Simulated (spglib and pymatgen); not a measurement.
# Co(SbO$_{3}$)$_{2}$ structure problem

An unreduced description of a crystal follows.

```yaml
crystal:
  lattice:
    - [0.00000, 4.65720, 0.00000]
    - [0.00000, 0.00000, 9.32284]
    - [4.65720, 4.65720, 0.00000]
  atoms:
    - { symbol: Co, position: [0.86956, 0.60908, 0.16376] }
    - { symbol: Co, position: [0.86956, 0.10908, 0.66376] }
    - { symbol: O, position: [0.47391, 0.78118, 0.36158] }
    - { symbol: O, position: [0.48691, 0.10908, 0.35508] }
    - { symbol: O, position: [0.86956, 0.93698, 0.86158] }
    - { symbol: O, position: [0.86956, 0.60908, 0.85508] }
    - { symbol: O, position: [0.25221, 0.10908, 0.97243] }
    - { symbol: O, position: [0.86956, 0.28118, 0.86158] }
    - { symbol: O, position: [0.47391, 0.43698, 0.36158] }
    - { symbol: O, position: [0.86956, 0.60908, 0.47243] }
    - { symbol: O, position: [0.86956, 0.93698, 0.46593] }
    - { symbol: O, position: [0.26521, 0.78118, 0.96593] }
    - { symbol: O, position: [0.26521, 0.43698, 0.96593] }
    - { symbol: O, position: [0.86956, 0.28118, 0.46593] }
    - { symbol: Sb, position: [0.86956, 0.27668, 0.16376] }
    - { symbol: Sb, position: [0.86956, 0.94148, 0.16376] }
    - { symbol: Sb, position: [0.86956, 0.77668, 0.66376] }
    - { symbol: Sb, position: [0.86956, 0.44148, 0.66376] }
```

Task: Find the space group, the conventional cell and the occupied Wyckoff positions.

Result: Tetragonal, point group 4/mmm, Pearson symbol tP18; the primitive cell holds 18 atoms. Sites, in one of the equivalent choices of origin:

Space group P4₂/mnm (No. 136); a = b = 4.657 Å, c = 9.323 Å, α = β = γ = 90.00°

```tsv
atom	site	symmetry	x	y	z
Co	2a	m.mm	0.0000	0.0000	0.0000
Sb	4e	2.mm	0.0000	0.0000	0.3324
O	4g	m.2m	0.1913	0.1913	0.5000
O	8j	..m	0.1978	0.1978	0.1721
```

Coordinates from mp-21908 of the Materials Project (computed, not measured). Analysis: spglib and pymatgen, 0.01 Å.
